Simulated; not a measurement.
# Random alloy of the polar orthorhombic (Pca2_1) HfO2 with Si on Hf sites line, x = 0.125 (96 atoms): relaxation and levels of theory

Which bonds does the relaxation leave, and how do the Kohn-Sham gap, forces and pressure change with k-mesh and functional?

Calculated with an electronic-structure code: Kohn-Sham DFT, PBE, PAW (set soft_2), plane waves; cutoff 420 eV, k-mesh 2×2×2, fermi-dirac smearing of 0.025 eV.

**The cell**

The cell holds 96 atoms: 28 Hf, 64 O and 4 Si. Cell: a = 10.448 Å, b = 10.012 Å, c = 10.071 Å, α = 90.0°, β = 90.0°, γ = 90.0°. It derives from HfO2 (polar orthorhombic (Pca2_1) HfO2 with Si on Hf sites) and SiO2, repeated 2×2×2. Polar orthorhombic (Pca2_1) HfO2 with Si on Hf sites: 96 atoms, 4 of 32 Hf sites given to Si at random, cell and internal coordinates interpolated linearly between the end members (Vegard's rule); not relaxed, displaced by a Gaussian of 0.02 Å. Lattice constants are starting values near those of PBE.

Cell and atoms were relaxed with PBE. The walk converged after 25 steps by the program's count, with a largest force component of 0.0116 eV/Å; it began at an r.m.s. force component of 0.84 eV/Å. The edges went from 10.448, 10.012, 10.071 to 10.609, 10.060, 10.165 Å, and the volume from 10.973 to 11.293 Å³ an atom (+2.9 %).

The input of the reference single point:

```yaml
crystal:
  lattice:
    - [10.60713, 0.0606, 0.17694]
    - [0.05807, 10.06018, 0.03005]
    - [0.17056, 0.03023, 10.16325]
  atoms:
    - { symbol: Hf, position: [0.00396, 0.13536, 0.12989] }
    - { symbol: Hf, position: [0.48964, 0.34975, 0.40274] }
    - { symbol: Hf, position: [0.26715, 0.39733, 0.15132] }
    - { symbol: Hf, position: [0.23843, 0.1204, 0.3809] }
    [... 90 atom lines left out ...]
    - { symbol: O, position: [0.58404, 0.75922, 0.55361] }
    - { symbol: O, position: [0.91107, 0.78254, 0.74693] }
kpoints:
  mp_grid: { grid: [2, 2, 2] }
hamiltonian:
  xc: pbe
scf:
  occupations: { method: fermi_dirac, width: 0.025 }
output:
  forces: true
  stress: true
  populations: true
  dos:
    method: { smearing: { sigma: 0.08 } }
    de: 0.05
    projected: { site_lists: { Hf: [Hf], O: [O], Si: [Si] } }
  eigenvalues: true
  write_density: true
  write_potential: true
  volumetric_format: npy
```

**Bonds after relaxation**

Bonds by pair of elements; cutoffs follow the first minimum of g(r), held within bounds set by covalent radii, and pairs that aren't listed don't count as bonded:

```tsv
pair A-B	cutoff (Å)	bonds	mean length (Å)	spread (Å)	shortest (Å)	B about A	A about B
O-Hf	2.82	204	2.20	0.163	2.00	3.19	7.29
O-Si	2.08	16	1.68	0.012	1.66	0.25	4
```

How many atoms have how many bonded neighbours:

```tsv
element	mean	3	4	7	8
Hf	7.29	0	0	20	8
O	3.44	36	28	0	0
Si	4	0	4	0	0
```

**Levels of theory**

Single points at the relaxed geometry:

| functional | k-mesh | Kohn-Sham gap (eV) | pressure (GPa) | r.m.s. force component (eV/Å) | SCF cycles | time |
| --- | --- | --- | --- | --- | --- | --- |
| PBE | 2×2×2 | 4.295 | 0.01 | 0.003 | 9 | 8.8 s |
| PBE | 2×3×3 | 4.298 | 0.01 | 0.003 | 9 | 11 s |
| PBE | 1×1×1 | 4.339 | 0.05 | 0.011 | 9 | 3.9 s |
| HSE06 | 1×1×1 | 5.997 | -5.92 | 0.099 | 21 | 58 s |
| r2SCAN | 2×2×2 | 4.775 | -5.88 | 0.076 | 10 | 12 s |
| PBEsol | 2×2×2 | 4.203 | -7.10 | 0.040 | 10 | 12 s |

The gap is that between the highest filled and lowest empty Kohn-Sham level on the run's k-points. Cutoffs: 420 eV for PBE, HSE06 and PBEsol; 500 eV for r2SCAN.

**Findings**

The relaxation changed a cell angle by 1.9°, the edge ratios by 1.1 % and moved atoms by 0.51 Å r.m.s., so the cell may have left the structure that it is named for. The Kohn-Sham gap is 4.30 eV with PBE on the 2×2×2 mesh and 4.30 eV on 2×3×3. On the 1×1×1 mesh HSE06 changes the gap by +1.66 eV against PBE. Carrying that shift over to the 2×3×3 mesh gives 4.30 + 1.66 = 5.96 eV, an estimate that takes the shift to be alike at all k-points. On the reference's mesh the gap changes with r2SCAN by +0.48 eV and PBEsol by -0.09 eV. Against the reference the pressure changes with r2SCAN by -5.9 GPa and PBEsol by -7.1 GPa; a negative change means a smaller volume than PBE would take. The denser mesh moves the energy by -0.0 meV/atom and the pressure by -0.00 GPa.

Limits: All single points share the geometry relaxed with PBE. One random arrangement of the atoms on their sites. Spin–orbit coupling is left out, which matters for the levels of the heavy elements. In some runs the program notes that the exchange threshold is loose for the stress and the SCF threshold is loose for the stress.

Measured cost of this study's runs, whether or not they are used above (Hf7SiO16, 96 atoms), all on 1 × NVIDIA H100 80GB HBM3 with 5 threads of AMD EPYC 7R13 (Zen 3), shared host:

| run | level | k-mesh | cutoff | wall time |
| --- | --- | --- | --- | --- |
| SCF | PBE | 2×2×2 | 420 eV | 4.7 s |
| cell relaxation | PBE | 2×2×2 | 420 eV | 94 s |
| SCF and DOS | PBE | 2×2×2 | 420 eV | 8.8 s |
| SCF and DOS | PBE | 2×3×3 | 420 eV | 11 s |
| SCF and DOS | PBE | 1×1×1 | 420 eV | 3.9 s |
| SCF and DOS | HSE06 | 1×1×1 | 420 eV | 58 s |
| SCF and DOS | r2SCAN | 2×2×2 | 500 eV | 12 s |
| SCF and DOS | PBEsol | 2×2×2 | 420 eV | 12 s |

[Logs are printed without paths, hosts, clocks, repeated set-up lines and the standing remarks that a program may print on its own settings, such as how far it seeks lower states.]

[Hosts, paths, dates, database ids (printed as entryN), source tags and the programs' standing remarks are cut or masked in the printed files.]
